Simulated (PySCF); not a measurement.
Gas-phase reaction: Si(NH2)4 → H2SiNH + 2 NH + NH3

Computed with PySCF (xtb for GFN2) and rigid-rotor harmonic-oscillator thermochemistry at 1 bar. † marks an energy on the PBE0/def2-TZVP geometry and frequencies; other levels use their own. MP2 and CCSD(T) freeze the core. Open shells (unrestricted): NH (multiplicity 3); the rest are closed-shell singlets. GFN2 has no spin-polarisation term. Si(NH2)4, H2SiNH: computed as isolated molecules; such fragments, hydroxides, amides, oligomers or adducts are transient or little studied in the gas. MP2 isn't extrapolated to the basis-set limit; its ΔH°(298 K) is 1152.3 kJ in def2-SVP and 1237.1 kJ in def2-TZVPP. CCSD(T) isn't extrapolated to the basis-set limit. The harmonic model lacks anharmonicity and excited electronic states, which grow with temperature; levels with a mode under 35 cm⁻¹ are left out. Internal rotation in Si(NH2)4 is treated as a harmonic vibration of one conformer, which makes the entropy rough. Warning, large T1 diagnostic: H2SiNH (CCSD(T)/def2-SVP†).

```json
[
 {"level": "BLYP/def2-TZVP†", "ΔE electronic, kJ": "1167", "ΔH°(298 K), kJ": "1108", "ΔS°(298 K), J/K": "464", "ΔG°(800 K), kJ": "739"},
 {"level": "CCSD(T)/def2-SVP†", "ΔE electronic, kJ": "1141", "ΔH°(298 K), kJ": "1082", "ΔS°(298 K), J/K": "464", "ΔG°(800 K), kJ": "714"},
 {"level": "GFN2-xTB", "ΔE electronic, kJ": "1430", "ΔH°(298 K), kJ": "1376", "ΔS°(298 K), J/K": "448", "ΔG°(800 K), kJ": "1020"},
 {"level": "MP2/def2-SVP†", "ΔE electronic, kJ": "1211", "ΔH°(298 K), kJ": "1152", "ΔS°(298 K), J/K": "464", "ΔG°(800 K), kJ": "783"},
 {"level": "MP2/def2-TZVPP†", "ΔE electronic, kJ": "1296", "ΔH°(298 K), kJ": "1237", "ΔS°(298 K), J/K": "464", "ΔG°(800 K), kJ": "868"},
 {"level": "PBE/def2-TZVP†", "ΔE electronic, kJ": "1245", "ΔH°(298 K), kJ": "1186", "ΔS°(298 K), J/K": "464", "ΔG°(800 K), kJ": "817"},
 {"level": "PBE0/def2-SVP†", "ΔE electronic, kJ": "1238", "ΔH°(298 K), kJ": "1179", "ΔS°(298 K), J/K": "464", "ΔG°(800 K), kJ": "810"},
 {"level": "ωB97X-V/def2-TZVP†", "ΔE electronic, kJ": "1273", "ΔH°(298 K), kJ": "1214", "ΔS°(298 K), J/K": "464", "ΔG°(800 K), kJ": "845"}
]
```
ΔH° is lowest at CCSD(T)/def2-SVP† and highest at GFN2-xTB. No reference value is set beside these.
